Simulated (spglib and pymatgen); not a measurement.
Simulated powder pattern, Cu Kα1, λ = 1.54056 Å (kinematic, ideal powder, no thermal factors, no anomalous dispersion; the 14 strongest lines at most, above 1 %, up to 2θ = 90°):

```json
[
 {"2θ (°)": "16.73", "I/Imax (%)": "57"},
 {"2θ (°)": "23.77", "I/Imax (%)": "10.0"},
 {"2θ (°)": "33.82", "I/Imax (%)": "100"},
 {"2θ (°)": "33.91", "I/Imax (%)": "31"},
 {"2θ (°)": "38.03", "I/Imax (%)": "21"},
 {"2θ (°)": "45.33", "I/Imax (%)": "11"},
 {"2θ (°)": "48.60", "I/Imax (%)": "13"},
 {"2θ (°)": "48.65", "I/Imax (%)": "66"},
 {"2θ (°)": "57.74", "I/Imax (%)": "11"},
 {"2θ (°)": "60.51", "I/Imax (%)": "17"},
 {"2θ (°)": "71.20", "I/Imax (%)": "17"},
 {"2θ (°)": "81.17", "I/Imax (%)": "9.9"},
 {"2θ (°)": "81.20", "I/Imax (%)": "11"},
 {"2θ (°)": "81.34", "I/Imax (%)": "18"}
]
```

Task: Which structure gives this pattern?
A) Ca2InPt2, C2/c (No. 15), a = 10.1076 Å, b = 5.7041 Å, c = 8.1469 Å, α = γ = 90.00°, β = 104.65°
B) Sr(B2Pt3)2, P-3m1 (No. 164), a = b = 6.1668 Å, c = 5.2729 Å, α = β = 90.00°, γ = 120.00°
C) PrBPt3, P4mm (No. 99), a = b = 4.0362 Å, c = 5.1024 Å, α = β = γ = 90.00°
D) Ca(B2Pt3)2, P-3m1 (No. 164), a = b = 6.1150 Å, c = 5.2835 Å, α = β = 90.00°, γ = 120.00°

Result: D, Ca(B2Pt3)2, P-3m1 (No. 164), a = b = 6.1150 Å, c = 5.2835 Å, α = β = 90.00°, γ = 120.00°

Other candidates: PrBPt3, DFT-relaxed, Materials Project mp-11596; Ca2InPt2, DFT-relaxed, Materials Project mp-21885; Sr(B2Pt3)2, DFT-relaxed, Materials Project mp-1218890.

Structure: Materials Project mp-1227448, relaxed with DFT. Worked out with spglib and pymatgen to 0.01 Å.
